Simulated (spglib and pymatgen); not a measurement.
**V₂SiPb₅O₁₂: one structure**

The cell below is in an arbitrary setting: basis, origin, orientation and order of atoms are not standard.

```
CELL_PARAMETERS angstrom
      5.16014     0.00000     8.88393
     15.18018    -7.46158    -8.88393
     -5.01002     7.46158     8.88393
ATOMIC_POSITIONS crystal
  O  0.86270 0.93582 0.90081
  O  0.20310 0.91812 0.70011
  O  0.58560 0.10942 0.57441
  O  0.02920 0.51622 0.29781
  O  0.79400 0.67812 0.96651
  O  0.85100 0.84172 0.30671
  O  0.78600 0.24942 0.71441
  O  0.58110 0.92192 0.88691
  O  0.17110 0.54212 0.50711
  O  0.23440 0.71092 0.86041
  O  0.60340 0.34192 0.12241
  O  0.82400 0.46412 0.10551
  O  0.24510 0.13932 0.10431
  O  0.44080 0.03132 0.67291
  O  0.83710 0.28412 0.43211
  O  0.44410 0.44742 0.91241
  O  0.36580 0.49702 0.77741
  O  0.66240 0.88302 0.03141
  O  0.78010 0.52492 0.98991
  O  0.46160 0.25912 0.22411
  O  0.99660 0.86622 0.51581
  O  0.15820 0.45172 0.91671
  O  0.17680 0.11132 0.39991
  O  0.25580 0.84672 0.81171
  Pb 0.51140 0.70342 0.66841
  Pb 0.53110 0.70522 0.17021
  Pb 0.02090 0.43922 0.40421
  Pb 0.00260 0.94312 0.40811
  Pb 0.37470 0.49592 0.19321
  Pb 0.76660 0.18852 0.15351
  Pb 0.23710 0.19812 0.66311
  Pb 0.67190 0.85602 0.56871
  Pb 0.83930 0.03132 0.26401
  Pb 0.16730 0.36062 0.57791
  Si 0.66390 0.92252 0.38751
  Si 0.88710 0.33552 0.80051
  V  0.36970 0.45742 0.42241
  V  0.24760 0.56222 0.02721
  V  0.13880 0.04622 0.01121
  V  0.77980 0.81952 0.78451
```

Task: Reduce this cell to its standard setting and name the space group.

Result: Monoclinic, point group m, Pearson symbol mP40; the primitive cell holds 40 atoms. Sites, in one of the equivalent choices of origin:

Space group Pm (No. 6); a = 10.1702 Å, b = 7.4616 Å, c = 10.1992 Å, α = 90.00°, β = 119.42°, γ = 90.00°

| atom | site | symmetry | x | y | z |
|---|---|---|---|---|---|
| V | 1a | m | 0.6049 | 0.0000 | 0.9836 |
| V | 1b | m | 0.9801 | 0.5000 | 0.3748 |
| V | 1b | m | 0.6222 | 0.5000 | 0.6057 |
| V | 1b | m | 0.3944 | 0.5000 | 0.0158 |
| Si | 1a | m | 0.0177 | 0.0000 | 0.6231 |
| Si | 1a | m | 0.3815 | 0.0000 | 0.3999 |
| Pb | 1a | m | 0.2303 | 0.0000 | 0.9731 |
| Pb | 1a | m | 0.0314 | 0.0000 | 0.2671 |
| Pb | 1a | m | 0.7408 | 0.0000 | 0.7386 |
| Pb | 1b | m | 0.7502 | 0.5000 | 0.0026 |
| Pb | 1b | m | 0.0099 | 0.5000 | 0.7474 |
| Pb | 1b | m | 0.2552 | 0.5000 | 0.2569 |
| Pb | 2c | 1 | 0.3230 | 0.2477 | 0.6556 |
| Pb | 2c | 1 | 0.6657 | 0.2323 | 0.3430 |
| O | 2c | 1 | 0.0832 | 0.1764 | 0.7364 |
| O | 2c | 1 | 0.2672 | 0.1766 | 0.3534 |
| O | 2c | 1 | 0.6579 | 0.1846 | 0.9172 |
| O | 2c | 1 | 0.9163 | 0.3170 | 0.2561 |
| O | 2c | 1 | 0.7404 | 0.3155 | 0.6549 |
| O | 2c | 1 | 0.3405 | 0.3166 | 0.0818 |
| O | 1a | m | 0.8305 | 0.0000 | 0.5220 |
| O | 1a | m | 0.4901 | 0.0000 | 0.3216 |
| O | 1a | m | 0.6866 | 0.0000 | 0.1801 |
| O | 1b | m | 0.1795 | 0.5000 | 0.4811 |
| O | 1b | m | 0.5158 | 0.5000 | 0.6976 |
| O | 1b | m | 0.2981 | 0.5000 | 0.8171 |
| O | 1a | m | 0.1001 | 0.0000 | 0.5161 |
| O | 1a | m | 0.4878 | 0.0000 | 0.5870 |
| O | 1a | m | 0.4050 | 0.0000 | 0.8942 |
| O | 1b | m | 0.8976 | 0.5000 | 0.4918 |
| O | 1b | m | 0.5083 | 0.5000 | 0.4071 |
| O | 1b | m | 0.5936 | 0.5000 | 0.0987 |

The structure is the DFT-relaxed one (GGA, GGA+U or r2SCAN) of Materials Project entry mp-1217159. (spglib and pymatgen; tolerance 0.01 Å.)
